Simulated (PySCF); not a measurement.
**From computed data to an observable: oscillator strength and radiative lifetime**

B(CF3)(H)(Me) (C2H4BF3), SMILES FC(F)(BC)F.

The structure is a stationary point at r2SCAN-D4/def2-SVP. The structure was generated by enumeration, and PubChem lists no compound with its InChIKey, so it may never have been made.

PySCF with TDDFT-B3LYP/def2-SVPD puts the first singlet state with f over 0.02 at 8.43 eV (vertical), with the transition dipole (0.130, -0.204, -0.764) in atomic units.

**Question.** Find the oscillator strength, the wavelength and the radiative lifetime that this transition would have in vacuum if emission retraced absorption.

**Answer.** 
|μ|² = 0.6422 au, so |μ| = 2.04 D. ΔE = 8.43/27.211 = 0.3098 hartree. f = (2/3) ΔE |μ|² = 0.133 (the program prints 0.133).
λ = 1239.84/8.43 = 147 nm; ν = 67993 cm⁻¹.
Einstein's coefficient A = 0.6670 ν² f s⁻¹ (ν in cm⁻¹) = 4.1e8 s⁻¹, so τ = 1/A = 2.4 ns. This state is S5; the lower singlets have f = 0.000, 0.001, 0.001, 0.005. The figure is the radiative limit of this one transition; relaxation, internal conversion, crossing to triplets and a medium change what is measured.
